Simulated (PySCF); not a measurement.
Gas-phase reaction: PH₃ + 3 SiH₄ + 2 P = 3 H₃SiPH₂

Computed with PySCF and rigid-rotor harmonic-oscillator thermochemistry at 1 bar. † marks an energy on the PBE0/def2-TZVP geometry and frequencies; other levels use their own. CCSD(T) freezes the core. 6-31G* has spherical d functions here. Open shells (unrestricted): P (multiplicity 4); the rest are closed-shell singlets. B3LYP is the form with VWN-RPA correlation. CCSD(T) isn't extrapolated to the basis-set limit; its ΔH°(298 K) is -486.1 kJ in def2-SVP and -579.0 kJ in def2-TZVPP. The harmonic model lacks anharmonicity and excited electronic states, which grow with temperature; levels with a mode under 35 cm⁻¹ are left out. Internal rotation in H₃SiPH₂ is treated as a harmonic vibration of one conformer, which makes the entropy rough.

| level | ΔE electronic, kJ | ΔH°(298 K), kJ | ΔS°(298 K), J/K | ΔG°(800 K), kJ |
|---|---|---|---|---|
| B3LYP/6-31G* | -596 | -584 | -312 | -338 |
| B3LYP/def2-TZVP† | -629 | -616 | -311 | -372 |
| BLYP/def2-TZVP† | -627 | -614 | -311 | -370 |
| CCSD(T)/def2-SVP† | -499 | -486 | -311 | -242 |
| HF/6-31G* | -265 | -249 | -317 | 1 |
| PBE0/def2-QZVP† | -675 | -662 | -311 | -418 |
| PBE0/def2-SVP† | -655 | -643 | -311 | -398 |
| r2SCAN/def2-TZVP† | -670 | -657 | -311 | -413 |
| LDA/def2-TZVP† | -851 | -839 | -311 | -594 |
| ωB97M-V/def2-TZVP† | -680 | -667 | -311 | -423 |
ΔH° is lowest at LDA/def2-TZVP† and highest at HF/6-31G*. No reference value is set beside these.
